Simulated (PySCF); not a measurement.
Gas-phase reaction: TeO2 + 3 F2 → TeF6 + O2

Energies from PySCF, thermal terms from the rigid-rotor harmonic-oscillator model, ideal gas at 1 bar. † marks an energy on the PBE0/def2-TZVP geometry and frequencies; other levels use their own. MP2 freezes the core. Open shells (unrestricted): O2 (multiplicity 3); the rest are closed-shell singlets. Te: scalar-relativistic def2 core potential, no spin-orbit coupling. MP2 isn't extrapolated to the basis-set limit.

| level | ΔH°(298 K), kJ |
|---|---|
| BLYP/def2-TZVP† | -1179 |
| HF/def2-TZVP† | ? |
| M06-2X/def2-TZVP† | -1452 |
| MP2/def2-SVP† | -1292 |
| MP2/def2-TZVPP† | ? |
| PBE/def2-SVP | -1204 |
| PBE/def2-TZVP† | ? |
| PBE0/def2-QZVP† | -1378 |
| PBE0/def2-TZVP | ? |

Problem. What belongs in the gaps?

Solution. 
- HF/def2-TZVP†, ΔH°(298 K), kJ: -1578
- MP2/def2-TZVPP†, ΔH°(298 K), kJ: -1319
- PBE/def2-TZVP†, ΔH°(298 K), kJ: -1238
- PBE0/def2-TZVP, ΔH°(298 K), kJ: -1350
